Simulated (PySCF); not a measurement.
Gas-phase reaction: GaNH2 + NH3 → GaH3 + N2H2

Energies from PySCF, thermal terms from the rigid-rotor harmonic-oscillator model, ideal gas at 1 bar. † marks an energy on the PBE0/def2-TZVP geometry and frequencies. All species are closed-shell singlets. Ga: all electrons, no relativistic terms. GaNH2, GaH3: computed as isolated molecules; such fragments, hydroxides, amides, oligomers or adducts are transient or little studied in the gas. The harmonic model lacks anharmonicity and excited electronic states, which grow with temperature; levels with a mode under 35 cm⁻¹ are left out.

ΔH° and ΔS° at 298 K: HF/def2-TZVP† 264 kJ, -7 J/K; M06-2X/def2-TZVP† 301 kJ, -7 J/K; PBE0/def2-SVP† 265 kJ, -7 J/K; LDA/def2-TZVP† 296 kJ, -7 J/K; ωB97M-V/def2-TZVP† 281 kJ, -7 J/K.

Question: With the heat capacities included, give log10 K (1 bar) at 500, 600, 800, 1000, 1400 K from HF/def2-TZVP†, M06-2X/def2-TZVP†, PBE0/def2-SVP†, LDA/def2-TZVP†, ωB97M-V/def2-TZVP†.

Answer: 
```json
[
 {"T (K)": "500", "HF/def2-TZVP†": "-28.0", "M06-2X/def2-TZVP†": "-31.8", "PBE0/def2-SVP†": "-28.1", "LDA/def2-TZVP†": "-31.4", "ωB97M-V/def2-TZVP†": "-29.7"},
 {"T (K)": "600", "HF/def2-TZVP†": "-23.4", "M06-2X/def2-TZVP†": "-26.6", "PBE0/def2-SVP†": "-23.5", "LDA/def2-TZVP†": "-26.2", "ωB97M-V/def2-TZVP†": "-24.9"},
 {"T (K)": "800", "HF/def2-TZVP†": "-17.7", "M06-2X/def2-TZVP†": "-20.1", "PBE0/def2-SVP†": "-17.7", "LDA/def2-TZVP†": "-19.8", "ωB97M-V/def2-TZVP†": "-18.8"},
 {"T (K)": "1000", "HF/def2-TZVP†": "-14.3", "M06-2X/def2-TZVP†": "-16.2", "PBE0/def2-SVP†": "-14.3", "LDA/def2-TZVP†": "-15.9", "ωB97M-V/def2-TZVP†": "-15.1"},
 {"T (K)": "1400", "HF/def2-TZVP†": "-10.3", "M06-2X/def2-TZVP†": "-11.6", "PBE0/def2-SVP†": "-10.3", "LDA/def2-TZVP†": "-11.5", "ωB97M-V/def2-TZVP†": "-10.9"}
]
```
